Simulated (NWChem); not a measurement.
C2H6MgS; SMILES [CH3][Mg][S]C

```xyz
10

Mg     0.1532    -0.9795    -0.0025
C     -0.2246    -3.0330     0.0017
H      0.7113    -3.6150     0.0576
H     -0.7531    -3.3570    -0.9109
H     -0.8451    -3.3352     0.8624
S      0.6442     1.2885     0.0007
C     -0.9908     2.1156     0.0000
H     -1.5775     1.8797    -0.8995
H     -0.8053     3.1987     0.0055
H     -1.5829     1.8715     0.8937
```
Atoms are numbered in this order, from 1.

Computed with NWChem. Coordinates come from a PBE0/def2-SVP optimisation. Ions are spin-unrestricted doublets at the neutral geometry; other ion states weren't tried.

```csv
level,−ε(HOMO) (eV)
B3LYP/def2-SVP,?
CAM-B3LYP/def2-SVP,7.49
"LDA (Slater exchange, VWN5)/def2-SVP",5.12
PBE0/def2-SVP,6.24
```

What belongs in the gaps?


- B3LYP/def2-SVP, −ε(HOMO) (eV): 5.95
